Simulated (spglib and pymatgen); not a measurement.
```cif
data_Ir8Y20
_chemical_formula_sum 'Y20 Ir8'
_space_group_name_H-M_alt 'C2/c'
_space_group_IT_number 15
_space_group_name_Hall '-C 2yc'
_cell_length_a 15.77937
_cell_length_b 6.54930
_cell_length_c 7.23127
_cell_angle_alpha 90.000
_cell_angle_beta 96.749
_cell_angle_gamma 90.000
loop_
_atom_site_label
_atom_site_type_symbol
_atom_site_symmetry_multiplicity
_atom_site_Wyckoff_symbol
_atom_site_fract_x
_atom_site_fract_y
_atom_site_fract_z
_atom_site_occupancy
Y1 Y 8 f 0.09087 0.12078 0.41846 1
Y2 Y 8 f 0.27872 0.06742 0.18105 1
Y3 Y 4 e 0.00000 0.57276 0.25000 1
Ir1 Ir 8 f 0.10934 0.28154 0.07324 1
```

Task: Which lines does a powder of this crystal give with Cu Kα radiation (λ = 1.54184 Å)?

Result: Simulated powder pattern, Cu Kα, λ = 1.54184 Å (kinematic, ideal powder, no thermal factors, no anomalous dispersion; the 30 strongest lines at most, above 1 %, up to 2θ = 90°):

```tsv
2θ (°)	d (Å)	I/Imax (%)	hkl
19.62	4.524	100	(111)
22.70	3.918	22	(400)
24.06	3.699	41	(-3 1 1)
26.06	3.420	12	(-2 0 2)
29.99	2.979	18	(021)
31.60	2.831	24	(-2 2 1)
31.63	2.828	18	(-3 1 2)
31.65	2.827	22	(510)
31.77	2.817	21	(-4 0 2)
32.67	2.741	29	(221)
32.79	2.731	12	(-5 1 1)
34.34	2.612	19	(600)
34.75	2.581	24	(312)
35.33	2.540	42	(511)
35.74	2.512	50	(420)
35.86	2.504	34	(402)
37.00	2.429	19	(-4 2 1)
37.16	2.420	25	(022)
38.05	2.365	23	(-2 2 2)
39.86	2.262	15	(222)
39.87	2.261	37	(-1 1 3)
40.24	2.241	29	(-6 0 2)
41.19	2.192	26	(113)
41.96	2.153	12	(-3 1 3)
43.93	2.061	16	(131)
46.26	1.963	26	(-3 3 1)
47.07	1.931	13	(-5 1 3)
47.43	1.917	15	(331)
52.66	1.738	18	(513)
63.42	1.467	12	(822)
```

Coordinates from mp-1104365 of the Materials Project (computed, not measured). (spglib and pymatgen; tolerance 0.01 Å.)
